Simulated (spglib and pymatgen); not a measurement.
**Yb₂AlSi₂ in P4/mbm**

Space group P4/mbm (No. 127); a = b = 6.8230 Å, c = 4.5869 Å, α = β = γ = 90.00°

| atom | site | symmetry | x | y | z |
|---|---|---|---|---|---|
| Yb | 4h | m.2m | 0.1747 | 0.3253 | 0.5000 |
| Al | 2a | 4/m.. | 0.0000 | 0.0000 | 0.0000 |
| Si | 4g | m.2m | 0.3762 | 0.1238 | 0.0000 |

In the conventional cell, repeated periodically, the Yb atom at (0.1747, 0.3253, 0.5000) of the first cell is removed; no atom relaxes.

**Question.** What space group results, and how do the sites split?

**Answer.** Orthorhombic, point group mm2 (order 4, from 16), Pearson symbol oS18. (No energy is implied.) Sites in one of the equivalent settings:

Space group Amm2 (No. 38); a = 4.5869 Å, b = c = 9.6492 Å, α = β = γ = 90.00°

```csv
atom,site,symmetry,x,y,z
Yb,4e,m..,0.5000,0.3253,0.5000
Yb,2b,mm2,0.5000,0.5000,0.8253
Al,4d,m..,0.0000,0.2500,0.2500
Si,2a,mm2,0.0000,0.0000,0.1238
Si,2a,mm2,0.0000,0.0000,0.8762
Si,4d,m..,0.0000,0.3762,0.0000
```

The structure is the DFT-relaxed one (GGA, GGA+U or r2SCAN) of Materials Project entry mp-10532. Analysis: spglib and pymatgen, 0.01 Å.
